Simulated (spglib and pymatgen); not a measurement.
RbGd₃F₁₀ structure problem

```yaml
crystal:
  lattice:
    - [0.00000, 5.89074, 5.89074]
    - [5.89074, 0.00000, 5.89074]
    - [5.89074, 5.89074, 0.00000]
  atoms:
    - { symbol: Rb, position: [0.25000, 0.25000, 0.25000] }
    - { symbol: Rb, position: [0.75000, 0.75000, 0.75000] }
    - { symbol: Gd, position: [0.76030, 0.23970, 0.23970] }
    - { symbol: Gd, position: [0.23970, 0.76030, 0.76030] }
    - { symbol: Gd, position: [0.23970, 0.76030, 0.23970] }
    - { symbol: Gd, position: [0.76030, 0.23970, 0.76030] }
    - { symbol: Gd, position: [0.23970, 0.23970, 0.76030] }
    - { symbol: Gd, position: [0.76030, 0.76030, 0.23970] }
    - { symbol: F, position: [0.83196, 0.50000, 0.50000] }
    - { symbol: F, position: [0.16804, 0.50000, 0.50000] }
    - { symbol: F, position: [0.83196, 0.50000, 0.16804] }
    - { symbol: F, position: [0.16804, 0.50000, 0.83196] }
    - { symbol: F, position: [0.50000, 0.83196, 0.16804] }
    - { symbol: F, position: [0.50000, 0.16804, 0.83196] }
    - { symbol: F, position: [0.50000, 0.83196, 0.50000] }
    - { symbol: F, position: [0.50000, 0.16804, 0.50000] }
    - { symbol: F, position: [0.16804, 0.83196, 0.50000] }
    - { symbol: F, position: [0.83196, 0.16804, 0.50000] }
    - { symbol: F, position: [0.50000, 0.50000, 0.83196] }
    - { symbol: F, position: [0.50000, 0.50000, 0.16804] }
    - { symbol: F, position: [0.11106, 0.11106, 0.11106] }
    - { symbol: F, position: [0.88894, 0.88894, 0.88894] }
    - { symbol: F, position: [0.33318, 0.88894, 0.88894] }
    - { symbol: F, position: [0.66682, 0.11106, 0.11106] }
    - { symbol: F, position: [0.11106, 0.11106, 0.66682] }
    - { symbol: F, position: [0.88894, 0.88894, 0.33318] }
    - { symbol: F, position: [0.88894, 0.33318, 0.88894] }
    - { symbol: F, position: [0.11106, 0.66682, 0.11106] }
```

Problem. Convert this structure to an XYZ file.

Solution. 
```xyz
28
Lattice="0.0000 5.8907 5.8907 5.8907 0.0000 5.8907 5.8907 5.8907 0.0000" Properties=species:S:1:pos:R:3 pbc="T T T"
Rb     2.9454     2.9454     2.9454
Rb     8.8361     8.8361     8.8361
Gd     2.8240     5.8907     5.8907
Gd     8.9575     5.8907     5.8907
Gd     5.8907     2.8240     5.8907
Gd     5.8907     8.9575     5.8907
Gd     5.8907     5.8907     2.8240
Gd     5.8907     5.8907     8.9575
F      5.8907     7.8462     7.8462
F      5.8907     3.9353     3.9353
F      3.9353     5.8907     7.8462
F      7.8462     5.8907     3.9353
F      5.8907     3.9353     7.8462
F      5.8907     7.8462     3.9353
F      7.8462     5.8907     7.8462
F      3.9353     5.8907     3.9353
F      7.8462     3.9353     5.8907
F      3.9353     7.8462     5.8907
F      7.8462     7.8462     5.8907
F      3.9353     3.9353     5.8907
F      1.3085     1.3085     1.3085
F     10.4730    10.4730    10.4730
F     10.4730     7.1992     7.1992
F      1.3085     4.5823     4.5823
F      4.5823     4.5823     1.3085
F      7.1992     7.1992    10.4730
F      7.1992    10.4730     7.1992
F      4.5823     1.3085     4.5823
```

The structure is the DFT-relaxed one (GGA, GGA+U or r2SCAN) of Materials Project entry mp-1209289. By spglib and pymatgen, symprec 0.01 Å.
